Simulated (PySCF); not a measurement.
Gas-phase reaction: 4 H2 + 2 CCl4 → CH3CCl3 + 5 HCl

Method: PySCF energies plus ideal-gas RRHO corrections (1 bar). † marks an energy on the PBE0/def2-TZVP geometry and frequencies. CCSD(T) freezes the core. All species are closed-shell singlets. CCSD(T) isn't extrapolated to the basis-set limit.

LDA/def2-TZVP† gives ΔH°(298 K) = -367 kJ.

**Question.** What do PBE/def2-TZVP†, CCSD(T)/def2-SVP†, HF/def2-TZVP† give?

**Answer.** PBE/def2-TZVP†: -378 kJ; CCSD(T)/def2-SVP†: -469 kJ; HF/def2-TZVP†: -529 kJ. For scale, ΔH°(298 K) is -367 kJ at this level, -404 kJ at ωB97M-V/def2-TZVP†, and runs from -529 to -344 kJ over the 20 levels computed.
